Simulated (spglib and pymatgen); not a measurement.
This cell was written in a non-standard basis with a shifted origin.

```
CuPtF6
1.0
   -3.78886    -2.71924    -8.46661
   -2.68821    -7.72384     2.20059
    2.81289     7.39732     7.43189
Cu F Pt
2 12 2
Cartesian
  0.11532   0.92885   3.44762
 -1.29112  -2.76981  -0.26832
 -0.46685   3.71874   1.60793
 -3.09900  -2.53067  -1.35102
 -1.44563   1.09311   2.38218
 -0.45921   1.66913  -0.22035
 -2.11258  -1.95465  -3.95355
 -2.23097  -3.58875   1.24996
 -4.01545  -4.99662  -0.62074
 -5.22294  -8.81235  -4.31451
 -1.02348   0.22697   4.94373
 -3.09136  -4.58028  -3.17929
 -1.43071  -1.02884   0.50603
 -2.12750   0.16730  -2.07740
 -0.64384  -1.01536   6.40181
 -1.81373  -4.85078   2.69402
```

**Question.** Reduce this cell to its standard setting and name the space group.

**Answer.** Triclinic, point group -1, Pearson symbol aP16; the primitive cell holds 16 atoms. Sites, in one of the equivalent choices of origin:

Space group P-1 (No. 2); a = 4.8895 Å, b = 4.9053 Å, c = 9.6388 Å, α = 75.59°, β = 75.73°, γ = 60.31°

```tsv
atom	site	symmetry	x	y	z
Cu	1a	-1	0.0000	0.0000	0.0000
Cu	1h	-1	0.5000	0.5000	0.5000
Pt	2i	1	0.2196	0.2742	0.2499
F	2i	1	0.1928	0.9072	0.3713
F	2i	1	0.1520	0.4496	0.6239
F	2i	1	0.2564	0.6466	0.1258
F	2i	1	0.9456	0.3006	0.1248
F	2i	1	0.5864	0.0017	0.1278
F	2i	1	0.5030	0.2400	0.3735
```

Structure: Materials Project mp-28488, relaxed with DFT. (spglib and pymatgen; tolerance 0.01 Å.)
